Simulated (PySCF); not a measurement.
Gas-phase reaction: CaF + Br₂ → CaBr + BrF

Method: PySCF energies plus ideal-gas RRHO corrections (1 bar). † marks an energy on the PBE0/def2-TZVP geometry and frequencies; other levels use their own. CCSD(T) freezes the core. 6-31G* has spherical d functions here. Open shells (unrestricted): CaF (multiplicity 2), CaBr (multiplicity 2); the rest are closed-shell singlets. For Ca the outer core is correlated in a valence basis, which is rough. Br: all electrons, no relativistic terms. CCSD(T) isn't extrapolated to the basis-set limit; its ΔH°(298 K) is 124.6 kJ in def2-SVP and 111.5 kJ in def2-TZVPP. The harmonic model lacks anharmonicity and excited electronic states, which grow with temperature; levels with a mode under 35 cm⁻¹ are left out.

ΔH° and ΔS° at 298 K: BLYP/def2-TZVP† 132 kJ, 8 J/K; CCSD(T)/def2-TZVPP† 111 kJ, 8 J/K; HF/6-31G* 70 kJ, 8 J/K; HF/def2-TZVP† 99 kJ, 8 J/K; PBE0/def2-SVP† 134 kJ, 8 J/K; r2SCAN/def2-TZVP† 126 kJ, 8 J/K.

Problem. With the heat capacities included, give log10 K (1 bar) at 500, 600, 1200, 1600, 2000 K from BLYP/def2-TZVP†, CCSD(T)/def2-TZVPP†, HF/6-31G*, HF/def2-TZVP†, PBE0/def2-SVP†, r2SCAN/def2-TZVP†.

Solution. 
| T (K) | BLYP/def2-TZVP† | CCSD(T)/def2-TZVPP† | HF/6-31G* | HF/def2-TZVP† | PBE0/def2-SVP† | r2SCAN/def2-TZVP† |
|---|---|---|---|---|---|---|
| 500 | -13.4 | -11.3 | -6.9 | -10.0 | -13.6 | -12.8 |
| 600 | -11.1 | -9.3 | -5.7 | -8.2 | -11.3 | -10.6 |
| 1200 | -5.4 | -4.5 | -2.6 | -3.9 | -5.5 | -5.1 |
| 1600 | -3.9 | -3.3 | -1.9 | -2.9 | -4.0 | -3.7 |
| 2000 | -3.1 | -2.5 | -1.4 | -2.2 | -3.1 | -2.9 |
